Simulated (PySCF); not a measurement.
Metal–ligand bonds in Zn(F)1–Y. All species are isolated molecules in the gas phase. One relaxed conformer stands for each flexible species; it need not be the lowest. Multiplicities are imposed; where one is given, others were not computed. Strings in code marks are SMILES.

The numbers are results of PBE-D3(BJ)/def2-TZVP // PBE-D3(BJ)/def2-SVP (PySCF), not measurements. 

```csv
species,LUMO (eV),HOMO–LUMO gap (eV),charge on the central atom (Mulliken) (e)
Y = Cl,-2.85,___,0.68
Y = F ([Zn(F)2]),-3.00,5.58,0.83
Y = Br ([Zn(F)(Br)]),___,4.72,0.64
Y = OH ([Zn(F)(OH)]),___,4.64,0.66
Y = NH2 ([Zn(F)(NH2)]),-1.96,4.30,0.55
Y = CH3 ([Zn(F)(CH3)]),-1.39,6.24,___
```

Task: Complete the blanks.

Result: 
- Y = Cl, HOMO–LUMO gap (eV): 5.12
- Y = Br ([Zn(F)(Br)]), LUMO (eV): -2.86
- Y = OH ([Zn(F)(OH)]), LUMO (eV): -2.49
- Y = CH3 ([Zn(F)(CH3)]), charge on the central atom (Mulliken) (e): 0.50
